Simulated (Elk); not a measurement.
## Polar Kerr effect of Cr3CdN

Wanted: σ_xx, σ_xy and the Kerr angle of Cr3CdN with spin–orbit coupling.

Program: Elk 11.2.3 (patched build). Level of theory: PBE; all-electron APW+lo, Dirac cores, scalar-relativistic bands with second-variational spin-orbit coupling. Results are calculated unless marked as measured.

**1. The starting structure**

It takes space group Pm-3m (No. 221, cubic). The conventional cell has a = 4.024 Å, b = 4.024 Å, c = 4.024 Å, α = 90.00°, β = 90.00°, γ = 90.00°. Cd has 12 Cr at 2.85 Å nearest. Nearest to Cr lie 2 N at 2.01 Å. N has 6 Cr at 2.01 Å nearest. invented: CdCo3N (Pm-3m) with Cr for Co. Farther neighbours and most contacts between anions are not listed.

As a file:

```cif
data_structure
_symmetry_space_group_name_H-M 'P 1'
_symmetry_Int_Tables_number 1
_cell_length_a 4.0243
_cell_length_b 4.0243
_cell_length_c 4.0243
_cell_angle_alpha 90.000
_cell_angle_beta 90.000
_cell_angle_gamma 90.000
_cell_volume 65.18
loop_
_atom_site_label
_atom_site_type_symbol
_atom_site_fract_x
_atom_site_fract_y
_atom_site_fract_z
_atom_site_occupancy
Cd1 Cd 0.00000 0.00000 0.00000 1
Cr2 Cr 0.00000 0.50000 0.50000 1
Cr3 Cr 0.50000 0.00000 0.50000 1
Cr4 Cr 0.50000 0.50000 0.00000 1
N5 N 0.50000 0.50000 0.50000 1
```

The cell is a made-up one and need not be a known phase.

**2. Ground state with spin–orbit coupling**

In a ferromagnet the Kerr effect comes from exchange splitting and spin–orbit coupling together. The parallel order is imposed here; no other order was tried.

In this input [001] lies along z, the axis of the moments and of the light.

Moments are seeded by fields in the spheres (the last three columns under atoms), set against the wanted direction and reduced each loop.

elk.in

```
tasks
  0
  15

xctype
  20

rgkmax
  7.0

nempty
  14

swidth
  0.002

reducebf
  0.5

epsengy
  1e-05

maxscl
  100

lmaxi
  3

vkloff
  0.500000 0.500000 0.500000

spinpol
  .true.

spinorb
  .true.

cmagz
  .true.

sppath
  './'

avec
  7.60490799128 0.00000000000 0.00000000000
  0.00000000000 7.60490799128 0.00000000000
  0.00000000000 0.00000000000 7.60490799128

atoms
  3
  'Cd.in'
  1
  0.0000000000 0.0000000000 0.0000000000   0.000000 0.000000 0.000000
  'Cr.in'
  3
  0.0000000000 0.5000000000 0.5000000000   0.000000 0.000000 -0.075000
  0.5000000000 0.0000000000 0.5000000000   0.000000 0.000000 -0.075000
  0.5000000000 0.5000000000 0.0000000000   0.000000 0.000000 -0.075000
  'N.in'
  1
  0.5000000000 0.5000000000 0.5000000000   0.000000 0.000000 0.000000

ngridk
  6 6 6
```

On the command line:

```console
OMP_NUM_THREADS=4 elk
```

Numbers of over 12 decimals in the logs are rounded to 6 here.

Output:

```text
Warning(gndstate): core states of species 1 leak from the muffin-tin :   0.2451251834E-03
Warning(chksvso): spin-orbit splittings by the second variation are low [figures from our tests cut]: local-orbitals by j (lorbdm 7 and 8, zora) mend levels alone

--- INFO.OUT ---
┌─────────────────────────┐
│ Elk code version 11.2.3 │
└─────────────────────────┘

All units are atomic (Hartree, Bohr, etc.)

┌─────────────────────────────────────────────────┐
│ Ground-state run starting from atomic densities │
└─────────────────────────────────────────────────┘

Lattice vectors :
   7.604907991       0.000000000       0.000000000
   0.000000000       7.604907991       0.000000000
   0.000000000       0.000000000       7.604907991

Species : 1 (Cd)
 parameters loaded from : Cd.in
 name : cadmium
 nuclear charge    :   -48.00000000
 electronic charge :    48.00000000
 atomic mass :    204912.7176
 muffin-tin radius :    2.600000000
 number of radial points in muffin-tin :   1193
 inner part over the whole radius :   0.9972693929E-02
 number on inner part of muffin-tin    :    850
 approximate nuclear radius :   0.8708852602E-04
 number of mesh points to nuclear radius :    426
 atomic positions (lattice), magnetic fields (Cartesian) :
  1 :   0.00000000  0.00000000  0.00000000    0.00000000  0.00000000  0.00000000

Species : 2 (Cr)
 parameters loaded from : Cr.in
 name : chromium
 nuclear charge    :   -24.00000000
 electronic charge :    24.00000000
 atomic mass :    94783.09202
 muffin-tin radius :    2.144259426
 number of radial points in muffin-tin :    993
 inner part over the whole radius :   0.9879462130E-02
 number on inner part of muffin-tin    :    697
 approximate nuclear radius :   0.6987106690E-04
 number of mesh points to nuclear radius :    331
 atomic positions (lattice), magnetic fields (Cartesian) :
  1 :   0.00000000  0.50000000  0.50000000    0.00000000  0.00000000 -0.07500000
  2 :   0.50000000  0.00000000  0.50000000    0.00000000  0.00000000 -0.07500000
  3 :   0.50000000  0.50000000  0.00000000    0.00000000  0.00000000 -0.07500000

Species : 3 (N)
 parameters loaded from : N.in
 name : nitrogen
 nuclear charge    :   -7.000000000
 electronic charge :    7.000000000
 atomic mass :    25532.65216
 muffin-tin radius :    1.608194570
 number of radial points in muffin-tin :    593
 inner part over the whole radius :   0.9783126269E-02
 number on inner part of muffin-tin    :    405
 approximate nuclear radius :   0.4939692610E-04
 number of mesh points to nuclear radius :    171
 atomic positions (lattice), magnetic fields (Cartesian) :
  1 :   0.50000000  0.50000000  0.50000000    0.00000000  0.00000000  0.00000000

Total number of atoms per unit cell :    5
Total muffin-tin volume :    214.9360283
 ratio of muffin-tin to unit cell volume :   0.4886831081

Spin treatment :
 spin-polarised
 spin-orbit coupling
 global magnetic field (Cartesian) :    0.000000000       0.000000000       0.000000000
 collinear magnetisation in z-direction

Number of Bravais lattice symmetries :   48
Number of crystal symmetries         :    8
Crystal has inversion symmetry
Real symmetric eigensolver will be used

k-point grid :      6     6     6
k-point offset :   0.5000000000      0.5000000000      0.5000000000
k-point set is reduced with full crystal symmetry group
Total number of k-points :       27

Muffin-tin radius times maximum |G+k| :    7.000000000
 using average radius
Maximum |G+k| for APW functions       :    3.289172945
Maximum (1/2)|G+k|²                   :    5.409329331
Maximum |G| for potential and density :    12.00000000
Constant for pseudocharge density :    8
 order of it for each species :   15  15  15
 order of it for pair densities of each species (exact exchange by exxq0 0: 15) :   14  10   4
Radial integration step length :    1

G-vector grid sizes :     30    30    30
Number of G-vectors :    12893

Maximum angular momentum used for
 APW functions            :    8
 outer part of muffin-tin :    6
 inner part of muffin-tin :    3

Number of empty states         :     70
Total number of valence states :    206
Total number of core states    :     62

Third-order local-orbitals added for an l without core states : T
Total number of local-orbitals :     94

Exchange-correlation functional :     20     0     0
 Perdew-Burke-Ernzerhof, Phys. Rev. Lett. 77, 3865 (1996)
 gradient requirement :    1
 generalised gradient approximation (GGA)

Smearing type :    3
 Fermi-Dirac
Smearing width :   0.2000000000E-02
Effective electronic temperature (K) :    631.5500496

Mixing type :    3
 Broyden mixing, J. Phys. A: Math. Gen. 17, L317 (1984)

Kohn-Sham potential initialised from atomic data

┌──────────────────────────────┐
│ Self-consistent loop started │
└──────────────────────────────┘

┌─────────────────┐
│ Loop number : 1 │
└─────────────────┘

Energies :
 Fermi                       :     0.284687
 sum of occupied eigenvalues :     -5220.1661037734
 electron kinetic            :      9091.3748062518
 core electron kinetic       :      8615.0400646650
 Coulomb                     :     -17588.758022100
 Coulomb potential           :     -13937.080816957
 nuclear-nuclear             :     -1200.1588518978
 electron-nuclear            :     -18875.974045123
 Hartree                     :      2487.3748749207
 Madelung                    :     -10620.217613621
 xc potential                :     -374.28850465663
 xc effective B-field        :    -0.107884
 external B-field            :      0.000000
 exchange                    :     -300.36332833206
 correlation                 :     -6.087241
 electron entropic           :    -0.29031310805958E-02
 total energy                :     -8803.8366885334
 (external B-field energy excluded from total)

Density of states at Fermi energy :    224.2648322
 (states/Hartree/unit cell)

Estimated indirect band gap :   0.2221606656E-02
 from k-point 8 to k-point 15
Estimated direct band gap   :   0.2494186068E-02
 at k-point 8

Charges :
 core                        :    62.00000000
 valence                     :    65.00000000
 interstitial                :    8.586926442
 muffin-tins (core leakage)
  species : 1 (Cd)
   atom 1                    :    47.02016381     (  0.2650497776E-03)
  species : 2 (Cr)
   atom 1                    :    21.45175103     ( -0.2165811175E-06)
   atom 2                    :    21.45175103     ( -0.2165811175E-06)
   atom 3                    :    21.45116409     ( -0.2165811175E-06)
  species : 3 (N)
   atom 1                    :    7.038243592     (  0.1141459436E-05)
 total in muffin-tins        :    118.4130736
 total calculated charge     :    126.9990260
 total charge                :    127.0000000
 error                       :   0.9740111216E-03

Moments :
 interstitial                :   0.3711351592
 muffin-tins
  species : 1 (Cd)
   atom 1                    :  -0.1931364467E-01
  species : 2 (Cr)
   atom 1                    :    1.314567489
   atom 2                    :    1.314567489
   atom 3                    :    1.314268194
  species : 3 (N)
   atom 1                    :  -0.2346335387E-01
 total in muffin-tins        :    3.900626174
 total moment                :    4.271761333

[... earlier loops left out ...]

┌──────────────────┐
│ Loop number : 38 │
└──────────────────┘

Energies :
 Fermi                       :     0.336212
 sum of occupied eigenvalues :     -5214.4516497431
 electron kinetic            :      9110.4202995772
 core electron kinetic       :      8614.1417015438
 Coulomb                     :     -17605.731691508
 Coulomb potential           :     -13924.113347786
 nuclear-nuclear             :     -1200.1588518978
 electron-nuclear            :     -18923.410493374
 Hartree                     :      2517.8376537640
 Madelung                    :     -10643.675017615
 xc potential                :     -400.49409567484
 xc effective B-field        :    -0.264506
 external B-field            :      0.000000
 exchange                    :     -302.02664364347
 correlation                 :     -6.084827
 electron entropic           :    -0.13858561271511E-02
 total energy                :     -8803.4242488024
 (external B-field energy excluded from total)

Density of states at Fermi energy :    100.2347466
 (states/Hartree/unit cell)

Estimated indirect band gap :   0.2083681790E-02
 from k-point 18 to k-point 24
Estimated direct band gap   :   0.5411187632E-02
 at k-point 18

Charges :
 core                        :    62.00000000
 valence                     :    65.00000000
 interstitial                :    7.591258099
 muffin-tins (core leakage)
  species : 1 (Cd)
   atom 1                    :    46.92704686     (  0.2451251834E-03)
  species : 2 (Cr)
   atom 1                    :    22.15621769     ( -0.2166058373E-06)
   atom 2                    :    22.15621769     ( -0.2166058373E-06)
   atom 3                    :    22.15631734     ( -0.2166056543E-06)
  species : 3 (N)
   atom 1                    :    6.012942324     (  0.1176717321E-05)
 total in muffin-tins        :    119.4087419
 total calculated charge     :    126.9992259
 total charge                :    127.0000000
 error                       :   0.7740992844E-03

Moments :
 interstitial                :   0.5851391530
 muffin-tins
  species : 1 (Cd)
   atom 1                    :  -0.3910793227E-01
  species : 2 (Cr)
   atom 1                    :    2.053723769
   atom 2                    :    2.053723769
   atom 3                    :    2.053799718
  species : 3 (N)
   atom 1                    :  -0.1279321159
 total in muffin-tins        :    5.994207209
 total moment                :    6.579346362

┌──────────────────────────────┐
│ Self-consistent loop stopped │
└──────────────────────────────┘

Warning : core states of species 1 leak from the muffin-tin :   0.2451251834E-03

Wrote STATE.OUT
```

Elapsed: 10 min, on 4 threads of AMD EPYC 7R32 (Zen 2), shared host; peak memory 0.54 GiB; 38 min of CPU time.

Spin moment in the muffin-tin sphere by atom:

```
atom  spin moment in the muffin-tin sphere (μB)
 Cd1                                      -0.04
 Cr2                                       2.05
 Cr3                                       2.05
 Cr4                                       2.05
  N5                                      -0.13
```

Read from the output:

```yaml
density_of_states_at_the_fermi_level: 3.684 states/eV/cell
moment_between_the_spheres: 0.5851 μB
magnetization: 6.579 μB
final_state: ferromagnetic
```

After 38 cycles the largest moment stands at 2.05 μB.

Orbital moment <L> in the sphere by atom:

```
atom  x (μB)  y (μB)   z (μB)    size
 Cd1  0.0000  0.0000   0.0043  0.0043
 Cr2  0.0000  0.0000  -0.0012  0.0012
 Cr3  0.0000  0.0000  -0.0012  0.0012
 Cr4  0.0000  0.0000  -0.0189  0.0189
  N5  0.0000  0.0000   0.0000  0.0000
```

**3. States and momentum matrix elements on a finer mesh**

Optical spectra need more k points than the density, so the states are solved once on a finer mesh in the saved potential.

elk.in: that of step 2 with these lines changed.

```diff
@@ -1,4 +1,4 @@
 tasks
-  0
-  15
+  1
+  120
 
@@ -23,3 +23,3 @@
 maxscl
-  100
+  1
 
@@ -55,5 +55,5 @@
   3
-  0.0000000000 0.5000000000 0.5000000000   0.000000 0.000000 -0.075000
-  0.5000000000 0.0000000000 0.5000000000   0.000000 0.000000 -0.075000
-  0.5000000000 0.5000000000 0.0000000000   0.000000 0.000000 -0.075000
+  0.0000000000 0.5000000000 0.5000000000   0.000000 0.000000 -0.000075
+  0.5000000000 0.0000000000 0.5000000000   0.000000 0.000000 -0.000075
+  0.5000000000 0.5000000000 0.0000000000   0.000000 0.000000 -0.000075
   'N.in'
@@ -63,2 +63,2 @@
 ngridk
-  6 6 6
+  10 10 10
```

On the command line:

```console
OMP_NUM_THREADS=4 elk
```

Output:

```text
Warning(gndstate): core states of species 1 leak from the muffin-tin :   0.2451251839E-03
Warning(chksvso): spin-orbit splittings by the second variation are low [figures from our tests cut]: local-orbitals by j (lorbdm 7 and 8, zora) mend levels alone

--- INFO.OUT ---
┌─────────────────────────┐
│ Elk code version 11.2.3 │
└─────────────────────────┘

All units are atomic (Hartree, Bohr, etc.)

┌──────────────────────────────────────────┐
│ Ground-state run resuming from STATE.OUT │
└──────────────────────────────────────────┘

Lattice vectors :
   7.604907991       0.000000000       0.000000000
   0.000000000       7.604907991       0.000000000
   0.000000000       0.000000000       7.604907991

Species : 1 (Cd)
 muffin-tin radius :    2.600000000
 atomic positions (lattice), magnetic fields (Cartesian) :
  1 :   0.00000000  0.00000000  0.00000000    0.00000000  0.00000000  0.00000000

Species : 2 (Cr)
 muffin-tin radius :    2.144259426
 atomic positions (lattice), magnetic fields (Cartesian) :
  1 :   0.00000000  0.50000000  0.50000000    0.00000000  0.00000000  0.00000000
  2 :   0.50000000  0.00000000  0.50000000    0.00000000  0.00000000  0.00000000
  3 :   0.50000000  0.50000000  0.00000000    0.00000000  0.00000000  0.00000000

Species : 3 (N)
 muffin-tin radius :    1.608194570
 atomic positions (lattice), magnetic fields (Cartesian) :
  1 :   0.50000000  0.50000000  0.50000000    0.00000000  0.00000000  0.00000000

Total number of atoms per unit cell :    5
Total muffin-tin volume :    214.9360283
 ratio of muffin-tin to unit cell volume :   0.4886831081

Spin treatment :
 spin-polarised
 spin-orbit coupling
 global magnetic field (Cartesian) :    0.000000000       0.000000000       0.000000000
[...]
Hartree                     :      2517.7673508344
 Madelung                    :     -10643.628949026
 xc potential                :     -400.43645441324
 xc effective B-field        :    -0.259534
 external B-field            :      0.000000
 exchange                    :     -302.01813608004
 correlation                 :     -6.085220
 electron entropic           :    -0.14717179974438E-02
 total energy                :     -8803.4249764226
 (external B-field energy excluded from total)

Density of states at Fermi energy :    108.5768302
 (states/Hartree/unit cell)

Estimated indirect band gap :   0.6992003680E-03
 from k-point 47 to k-point 50
Estimated direct band gap   :   0.1725112510E-02
 at k-point 76

Charges :
 core                        :    62.00000000
 valence                     :    65.00000000
 interstitial                :    7.596768859
 muffin-tins (core leakage)
  species : 1 (Cd)
   atom 1                    :    46.92830948     (  0.2451251839E-03)
  species : 2 (Cr)
   atom 1                    :    22.15393312     ( -0.2166060202E-06)
   atom 2                    :    22.15393312     ( -0.2166060202E-06)
   atom 3                    :    22.15397987     ( -0.2166059510E-06)
  species : 3 (N)
   atom 1                    :    6.013075564     (  0.1176717269E-05)
 total in muffin-tins        :    119.4032311
 total calculated charge     :    126.9992203
 total charge                :    127.0000000
 error                       :   0.7796662274E-03

Moments :
 interstitial                :   0.5730033439
 muffin-tins
  species : 1 (Cd)
   atom 1                    :  -0.4066586870E-01
  species : 2 (Cr)
   atom 1                    :    2.033380182
   atom 2                    :    2.033380182
   atom 3                    :    2.033404201
  species : 3 (N)
   atom 1                    :  -0.1288503400
 total in muffin-tins        :    5.930648355
 total moment                :    6.503651699

┌──────────────────────────────┐
│ Self-consistent loop stopped │
└──────────────────────────────┘

Warning : core states of species 1 leak from the muffin-tin :   0.2451251839E-03
```

Run time: 2.2 min. Hardware: 4 threads; peak memory 0.91 GiB; 8.7 min of CPU time.

This step gave:

```
magnetization  : 6.504 μB
largest moment : 2.033 μB
```

[end of part 1 of 2]

[Logs and program files are shortened in this print: banners, set-up blocks, solver, clock and traceback lines can be left out without a mark of their own.]

[Logs are printed without paths, hosts, clocks, repeated set-up lines and the standing remarks that a program may print on its own settings, such as how far it seeks lower states.]

[Hosts, paths, dates, database ids (printed as entryN), source tags and the programs' standing remarks are cut or masked in the printed files.]

[Where a cell is said to come from a database of computed structures, the database is the Materials Project.]
